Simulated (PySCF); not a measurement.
Gas-phase reaction: 3 InCH3 + C3H4 (propyne) ⇌ 3 InH + 2 C3H5 (allyl)

Energies from PySCF, thermal terms from the rigid-rotor harmonic-oscillator model, ideal gas at 1 bar. † marks an energy on the PBE0/def2-TZVP geometry and frequencies; other levels use their own. CCSD(T) freezes the core. Open shells (unrestricted): C3H5 (allyl) (multiplicity 2); the rest are closed-shell singlets. In: scalar-relativistic def2 core potential, no spin-orbit coupling. InCH3, InH: computed as isolated molecules; such fragments, hydroxides, amides, oligomers or adducts are transient or little studied in the gas. CCSD(T) isn't extrapolated to the basis-set limit. Warning, spin contamination: C3H5 (allyl) (CCSD(T)/def2-TZVPP†).

M06-2X/def2-TZVP† gives ΔH°(298 K) = 304 kJ.

**Question.** What do PBE/def2-SVP, BLYP/def2-TZVP†, CCSD(T)/def2-TZVPP† give?

**Answer.** PBE/def2-SVP: 235 kJ; BLYP/def2-TZVP†: 230 kJ; CCSD(T)/def2-TZVPP†: 288 kJ. For scale, ΔH°(298 K) is 304 kJ at this level, 274 kJ at ωB97M-V/def2-TZVP†, and runs from 90 to 387 kJ over the 18 levels computed.
